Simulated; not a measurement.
Band structure of TiP4W3 (P1, 8 atoms in the cell).

```yaml
crystal:
  lattice:
    - [5.75230, 0.00000, 0.00000]
    - [0.00000, 3.28020, 0.00000]
    - [-0.02049, 0.00000, 6.29905]
  atoms:
    - { symbol: Ti, position: [0.51146, 0.49588, 0.69697] }
    - { symbol: P, position: [0.68463, 0.49597, 0.06738] }
    - { symbol: P, position: [0.19430, 0.49915, 0.43539] }
    - { symbol: P, position: [0.30587, 0.00284, 0.93062] }
    - { symbol: P, position: [0.82093, 0.99606, 0.56276] }
    - { symbol: W, position: [0.00384, 0.50342, 0.80659] }
    - { symbol: W, position: [0.48851, 0.01128, 0.31413] }
    - { symbol: W, position: [0.99047, 0.99540, 0.18613] }
```

Level of theory: PBEsol, PAW files made with PBE (plane waves).

Settings: kpoints.mp_grid.grid = 3 5 3; hamiltonian.xc = pbesol; hamiltonian.pseudopotentials = {kind: paw} (the program's default PAW files); scf.occupations.method = gaussian; scf.occupations.width = 0.272 eV; kpoints.band_path.npoints = 8.

The starting cell comes from a database of computed structures (which also holds hypothetical and non-ambient phases and stackings), without a prior relaxation at this level. Its atoms were displaced at random from the sites of space group no. 6. Spin-orbit coupling is off. Spin polarisation is off, so a magnetic state, if there is one, cannot be reached.

Levels in eV from the Fermi level, bands 34 to 41:
| point | 34 | 35 | 36 | 37 | 38 | 39 | 40 | 41 |
|---|---|---|---|---|---|---|---|---|
| Γ | -0.91 | -0.71 | -0.59 | -0.44 | -0.06 | 0.00 | 0.85 | 1.22 |
| Y | -1.68 | -1.30 | -1.05 | -0.73 | -0.33 | 0.23 | 0.84 | 1.03 |
| H | -1.68 | -1.28 | -0.66 | -0.59 | -0.06 | 0.69 | 1.06 | 1.10 |
| C | -1.68 | -1.28 | -0.66 | -0.59 | -0.06 | 0.69 | 1.06 | 1.10 |
| E | -1.81 | -1.39 | -1.03 | 0.61 | 0.80 | 0.97 | 1.04 | 2.15 |
| M1 | -1.81 | -1.39 | -1.03 | 0.61 | 0.80 | 0.97 | 1.04 | 2.15 |
| A | -2.18 | -1.53 | -1.41 | 1.17 | 1.21 | 1.38 | 1.45 | 2.23 |
| X | -1.65 | -0.99 | -0.53 | -0.37 | 0.22 | 0.70 | 0.95 | 1.65 |
| H1 | -1.68 | -1.28 | -0.66 | -0.59 | -0.06 | 0.69 | 1.06 | 1.10 |

Bands cross the Fermi level along this path, so the cell is metallic at this level.

Keys are those of the program.
